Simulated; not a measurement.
Gas-phase reaction in SMILES: CCCS -> [CH2]C (C2H5) + [CH2]S (CH3S) (the C-C bond breaks)

Property: bond dissociation energy (electronic), in kcal/mol. Conventions: spin-orbit terms left out; UHF or UKS for open shells; six Cartesian d functions in 6-31G* and its kin unless marked 5d; 6-311+G** with 5d, 6d on Na to Ar; LANL2DZ with its own core potentials from Na on; non-relativistic; valence correlation only. CBS marks a two-point X^-3 extrapolation of the correlation energy; Hartree-Fock from the larger set. The bracket is a focal-point correction in the basis named. Ab initio and DFT rows: single points at B3LYP-D3(BJ) geometries.

Coupled cluster is a level with limits of its own, used here on species with T1 under 0.025 (0.045 for open shells) and stable references: RI-MP2/CBS(aug-cc-pV(T+d)Z,aug-cc-pV(Q+d)Z)+[CCSD(T)-MP2]/aug-cc-pV(T+d)Z.

Value to compare with, RI-MP2/CBS(aug-cc-pV(T+d)Z,aug-cc-pV(Q+d)Z)+[CCSD(T)-MP2]/aug-cc-pV(T+d)Z: 89.5 kcal/mol.

| level | program | bond dissociation energy (electronic) (kcal/mol) | difference |
|---|---|---|---|
| HF/STO-3G | unnamed code | 85.4 | -4.1 |
| HF/3-21G | unnamed code | 70.8 | -18.7 |
| HF/LANL2DZ | unnamed code | 63.7 | -25.8 |
| HF/6-31G* | unnamed code | 64.5 | -25.0 |
| HF/6-311+G** | unnamed code | 61.7 | -27.8 |

Among the 5 habitual levels, HF/6-311+G** lies farthest from RI-MP2/CBS(aug-cc-pV(T+d)Z,aug-cc-pV(Q+d)Z)+[CCSD(T)-MP2]/aug-cc-pV(T+d)Z (-27.8 kcal/mol) and HF/STO-3G nearest (-4.1); 0 of 5 lie above it, and their mean absolute difference is 20.3 kcal/mol, the median 25.0. One case shows no general order.

The sets are all those run for this method; left out are runs that failed, that the program found above a lower state of the same kind, or whose <S^2> lies over 0.5 above the pure value.
